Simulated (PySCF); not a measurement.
Mo(NH)(S)(F)(NH2) (FH3MoN2S), SMILES [F][Mo](=[NH])(=[S])[NH2], multiplicity 1.

The structure is a stationary point at PBE0-D3(BJ)/def2-SVP. The multiplicity is an assumed one; no other spin state was optimised. The structure was generated by enumeration; whether it is a known compound was not checked. The def2 effective core potentials stand for the cores of Mo; spin–orbit coupling is left out. The values are those of a single conformer.

Two levels are set side by side: TDA-PBE/def2-SVPD (PySCF) and TDA-ωB97X/def2-SVPD (PySCF). Vertical, same geometry. The lowest singlet is HOMO→LUMO 94 % with PBE and HOMO→LUMO 94 % with the other functional; states are paired by order. Differences are taken from unrounded values.

```
quantity                              TDA-ωB97X  TDA-PBE  TDA-PBE minus TDA-ωB97X
------------------------------------  ---------  -------  -----------------------
lowest singlet excitation (eV)             3.35     3.35                    -0.01
lowest triplet excitation (TDA) (eV)       3.01     3.00                    -0.01
```

Here PBE gives about what the other level gives.

Rough cost on one machine, each run with all the roots and properties that it gave: TDA-ωB97X against TDA-PBE about 4 times.
